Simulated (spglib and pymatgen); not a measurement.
## Ce3HfSb5: one structure

```cif
data_Ce6Hf2Sb10
_chemical_formula_sum 'Ce6 Hf2 Sb10'
_space_group_name_H-M_alt 'P63/mcm'
_space_group_IT_number 193
_space_group_name_Hall '-P 6c 2'
_cell_length_a 9.54409
_cell_length_b 9.54409
_cell_length_c 6.33961
_cell_angle_alpha 90.000
_cell_angle_beta 90.000
_cell_angle_gamma 120.000
loop_
_atom_site_label
_atom_site_type_symbol
_atom_site_symmetry_multiplicity
_atom_site_Wyckoff_symbol
_atom_site_fract_x
_atom_site_fract_y
_atom_site_fract_z
_atom_site_occupancy
Ce1 Ce 6 g 0.38350 0.38350 0.25000 1
Hf1 Hf 2 b 0.00000 0.00000 0.00000 1
Sb1 Sb 6 g 0.25888 0.25888 0.75000 1
Sb2 Sb 4 d 0.33333 0.66667 0.00000 1
```

Task: Compute the powder pattern for neutron radiation (λ = 1.5401 Å).

Result: Simulated powder pattern, neutron, λ = 1.5401 Å (kinematic, ideal powder, no thermal factors, coherent scattering alone; the 30 strongest lines at most, above 1 %, up to 2θ = 90°):

```json
[
 {"2θ (°)": "10.69", "I/Imax (%)": "10", "hkl": "(1 0 -1 0)"},
 {"2θ (°)": "31.90", "I/Imax (%)": "57", "hkl": "(2 1 -3 1)"},
 {"2θ (°)": "32.46", "I/Imax (%)": "73", "hkl": "(3 0 -3 0)"},
 {"2θ (°)": "33.91", "I/Imax (%)": "100", "hkl": "(1 1 -2 2)"},
 {"2θ (°)": "41.86", "I/Imax (%)": "12", "hkl": "(3 1 -4 1)"},
 {"2θ (°)": "47.65", "I/Imax (%)": "43", "hkl": "(2 2 -4 2)"},
 {"2θ (°)": "50.16", "I/Imax (%)": "17", "hkl": "(3 2 -5 1)"},
 {"2θ (°)": "50.55", "I/Imax (%)": "16", "hkl": "(4 1 -5 0)"},
 {"2θ (°)": "52.20", "I/Imax (%)": "24", "hkl": "(2 1 -3 3)"},
 {"2θ (°)": "58.14", "I/Imax (%)": "16", "hkl": "(0004)"},
 {"2θ (°)": "58.84", "I/Imax (%)": "29", "hkl": "(4 1 -5 2)"},
 {"2θ (°)": "61.03", "I/Imax (%)": "12", "hkl": "(4 2 -6 1)"},
 {"2θ (°)": "64.38", "I/Imax (%)": "18", "hkl": "(5 1 -6 1)"},
 {"2θ (°)": "65.59", "I/Imax (%)": "11", "hkl": "(3 3 -6 2)"},
 {"2θ (°)": "66.13", "I/Imax (%)": "11", "hkl": "(3 2 -5 3)"},
 {"2θ (°)": "66.68", "I/Imax (%)": "11", "hkl": "(4 2 -6 2)"},
 {"2θ (°)": "68.18", "I/Imax (%)": "42", "hkl": "(3 0 -3 4)"},
 {"2θ (°)": "71.16", "I/Imax (%)": "8.2", "hkl": "(5 2 -7 0)"},
 {"2θ (°)": "72.93", "I/Imax (%)": "9.1", "hkl": "(5 2 -7 1)"},
 {"2θ (°)": "75.11", "I/Imax (%)": "13", "hkl": "(6 0 -6 2)"},
 {"2θ (°)": "75.62", "I/Imax (%)": "9.1", "hkl": "(4 2 -6 3)"},
 {"2θ (°)": "78.17", "I/Imax (%)": "23", "hkl": "(5 2 -7 2)"},
 {"2θ (°)": "78.68", "I/Imax (%)": "14", "hkl": "(5 1 -6 3)"},
 {"2θ (°)": "80.40", "I/Imax (%)": "11", "hkl": "(4 4 -8 0)"},
 {"2θ (°)": "80.60", "I/Imax (%)": "17", "hkl": "(4 1 -5 4)"},
 {"2θ (°)": "81.41", "I/Imax (%)": "10", "hkl": "(5 3 -8 0)+(7 0 -7 0)"},
 {"2θ (°)": "81.91", "I/Imax (%)": "13", "hkl": "(2 1 -3 5)"},
 {"2θ (°)": "86.61", "I/Imax (%)": "9.1", "hkl": "(3 3 -6 4)"},
 {"2θ (°)": "88.20", "I/Imax (%)": "11", "hkl": "(5 3 -8 2)+(7 0 -7 2)"},
 {"2θ (°)": "89.40", "I/Imax (%)": "14", "hkl": "(7 1 -8 0)"}
]
```

The structure is the DFT-relaxed one (GGA, GGA+U or r2SCAN) of Materials Project entry mp-1213881. By spglib and pymatgen, symprec 0.01 Å.
